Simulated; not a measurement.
# Calculated records

Some values are withheld and marked by numbers in brackets.

```
! title: Bethe-Salpeter calculation for TiO2 (C2/m)
! method: Bethe-Salpeter equation with static RPA screening on LDA, plane waves, PAW; PAW set soft_1 (and 1 further level or step)
! program: unnamed code
! settings of one run: cutoff 420 eV, 6×6×4 k-mesh, PAW set soft 1, empty bands 238, screening cutoff 150 eV, screening godby needs, QP bands (v1, c1), BSE transition bands (v7, c8), BSE QP source scissors, BSE spin both, BSE broadening 0.15 eV, BSE e max 11 eV, BSE de 0.1 eV, BSE n excitons 12, BSE scissors 1.739 eV
! cost: 2 runs, 5.4 min in all on 1 × NVIDIA H100 80GB HBM3 (shared by 6 runs) with 3 threads of AMD EPYC 7R13 (Zen 3), shared host (the runs of this entry)
! notes: The cell and positions are those that the Materials Project relaxed with its own functionals (PBE, PBE+U or r2SCAN), kept fixed. This is not the form that TiO2 usually takes at ambient conditions. One cell of this mesh carries a screened Coulomb term of about 0.25 eV (Madelung constant of a cube times e² over ε∞ and the supercell’s size, a rough estimate for this lattice), and the binding is 2.2 times that, so the term does not set it; only a second mesh can show it settled. The 4×4×2 mesh is coarse for this cell (its supercell is 13 Å along the shortest edge). The RPA ε∞ on it, from the LDA start, is 5.87, 6.11 and 6.24; [rest of the remark cut]
! direct gap of the transition levels: [1]
! lowest singlet exciton: 4.053 eV
! binding of the lowest state below the direct gap: 0.531 eV
! first strong exciton (over a fiftieth of the strongest listed): 4.053 eV
! lowest triplet exciton: 4.027 eV
! BSE settings: 6×6×4 mesh, bands v7 to c8, scissors 1.739 eV, screening to 150 eV, broadening 0.15 eV
! known limits: not at the basis limit; coarse k mesh
CELL_PARAMETERS angstrom
6.15358 -1.88347 0.00000
6.15358 1.88347 0.00000
-1.92833 0.00000 6.32897
ATOMIC_POSITIONS crystal
Ti 0.80471 0.80471 0.71624
Ti 0.09993 0.09993 0.71040
Ti 0.19529 0.19529 0.28376
Ti 0.90007 0.90007 0.28960
O 0.05835 0.05835 0.36998
O 0.63807 0.63807 0.70660
O 0.13281 0.13281 0.00471
O 0.94165 0.94165 0.63002
O 0.73651 0.73651 0.34750
O 0.86719 0.86719 0.99529
O 0.26349 0.26349 0.65250
O 0.36193 0.36193 0.29340
```

Q: Give the missing entries.

[1] direct gap of the transition levels (TiO2): 4.584 eV. The lowest singlet lies at 4.053 eV, 0.531 eV below the direct gap of 4.584 eV and is bright.

[Paths, hosts, dates, memory and timing lines, banners, echoed tables and standing remarks are left out of the program output.]

[Logs are printed without paths, hosts, clocks, repeated set-up lines and the standing remarks that a program may print on its own settings, such as how far it seeks lower states.]

[Runs of the session that timed out or met a known fault of the program may be left out.]

[Cells called generated may have been cut or substituted from an entry of the Crystallography Open Database or the Materials Project.]

[Hosts, paths, dates, database ids (printed as entryN), source tags and the programs' standing remarks are cut or masked in the printed files.]
